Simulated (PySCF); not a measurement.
Gas-phase reaction: 2 B(OH)3 + BCl3 = B3O3Cl3 + 3 H2O

Energies from PySCF (xtb for GFN2), thermal terms from the rigid-rotor harmonic-oscillator model, ideal gas at 1 bar. † marks an energy on the PBE0/def2-TZVP geometry and frequencies; other levels use their own. 6-31G* has spherical d functions here. All species are closed-shell singlets. B3LYP is the form with VWN-RPA correlation. The harmonic model lacks anharmonicity and excited electronic states, which grow with temperature; levels with a mode under 35 cm⁻¹ are left out. Internal rotation in B(OH)3 is treated as a harmonic vibration of one conformer, which makes the entropy rough. Soft modes under 120 cm⁻¹ make the harmonic entropy rough for B3O3Cl3.

ΔH° and ΔS° at 298 K: B3LYP/6-31G* 72 kJ, 116 J/K; B3LYP/def2-TZVP† 67 kJ, 115 J/K; GFN2-xTB 34 kJ, 113 J/K; HF/6-31G* 57 kJ, 116 J/K; M06-2X/def2-TZVP† 67 kJ, 115 J/K.

### Question
With the heat capacities included, give log10 K (1 bar) at 500, 600, 1200, 1400, 2000 K from B3LYP/6-31G*, B3LYP/def2-TZVP†, GFN2-xTB, HF/6-31G*, M06-2X/def2-TZVP†.

### Answer
```tsv
T (K)	B3LYP/6-31G*	B3LYP/def2-TZVP†	GFN2-xTB	HF/6-31G*	M06-2X/def2-TZVP†
500	-1.4	-0.9	2.4	0.2	-0.9
600	-0.1	0.2	3.0	1.3	0.2
1200	2.9	3.0	4.4	3.6	3.1
1400	3.3	3.4	4.5	4.0	3.4
2000	3.9	4.0	4.7	4.4	4.0
```
